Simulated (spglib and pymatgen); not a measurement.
# SmSiNi$_{4}$: one structure

```cif
data_Ni8Si2Sm2
_chemical_formula_sum 'Sm2 Si2 Ni8'
_space_group_name_H-M_alt 'Cmmm'
_space_group_IT_number 65
_space_group_name_Hall '-C 2 2'
_cell_length_a 5.09192
_cell_length_b 8.17079
_cell_length_c 3.91676
_cell_angle_alpha 90.000
_cell_angle_beta 90.000
_cell_angle_gamma 90.000
loop_
_space_group_symop_operation_xyz
  'x, y, z'
  '-x, -y, -z'
  '-x, -y, z'
  'x, y, -z'
  'x, -y, -z'
  '-x, y, z'
  '-x, y, -z'
  'x, -y, z'
  'x+1/2, y+1/2, z'
  '-x+1/2, -y+1/2, -z'
  '-x+1/2, -y+1/2, z'
  'x+1/2, y+1/2, -z'
  'x+1/2, -y+1/2, -z'
  '-x+1/2, y+1/2, z'
  '-x+1/2, y+1/2, -z'
  'x+1/2, -y+1/2, z'
loop_
_atom_site_label
_atom_site_type_symbol
_atom_site_symmetry_multiplicity
_atom_site_Wyckoff_symbol
_atom_site_fract_x
_atom_site_fract_y
_atom_site_fract_z
_atom_site_occupancy
Sm1 Sm 2 a 0.00000 0.00000 0.00000 1
Si1 Si 2 c 0.00000 0.50000 0.50000 1
Ni1 Ni 4 i 0.00000 0.34193 0.00000 1
Ni2 Ni 4 f 0.25000 0.25000 0.50000 1
```

Task: Which lines does a powder of this crystal give with Cu Kα radiation (λ = 1.54184 Å)?

Result: Simulated powder pattern, Cu Kα, λ = 1.54184 Å (kinematic, ideal powder, no thermal factors, no anomalous dispersion; the 30 strongest lines at most, above 1 %, up to 2θ = 90°):

| 2θ (°) | I/Imax (%) | hkl |
|---|---|---|
| 20.55 | 8.1 | (110) |
| 22.70 | 22 | (001) |
| 30.81 | 33 | (111) |
| 31.65 | 53 | (021) |
| 35.25 | 16 | (200) |
| 37.45 | 54 | (130) |
| 41.81 | 41 | (220) |
| 42.34 | 88 | (201) |
| 44.24 | 100 | (131) |
| 44.35 | 13 | (040) |
| 46.36 | 44 | (002) |
| 50.38 | 3.1 | (041) |
| 59.56 | 6.9 | (202) |
| 60.52 | 5.0 | (311) |
| 61.05 | 25 | (132) |
| 62.98 | 9.8 | (241) |
| 64.18 | 22 | (222) |
| 64.43 | 7.4 | (151) |
| 64.71 | 10 | (330) |
| 66.10 | 7.6 | (042) |
| 69.53 | 25 | (331) |
| 73.65 | 15 | (061) |
| 74.54 | 10 | (400) |
| 76.62 | 4.0 | (023) |
| 79.88 | 16 | (260) |
| 83.15 | 11 | (203) |
| 83.24 | 6.4 | (421) |
| 83.27 | 9.8 | (332) |
| 84.46 | 14 | (133) |
| 86.28 | 3.5 | (351) |

Coordinates from mp-1070955 of the Materials Project (computed, not measured). (spglib and pymatgen; tolerance 0.01 Å.)
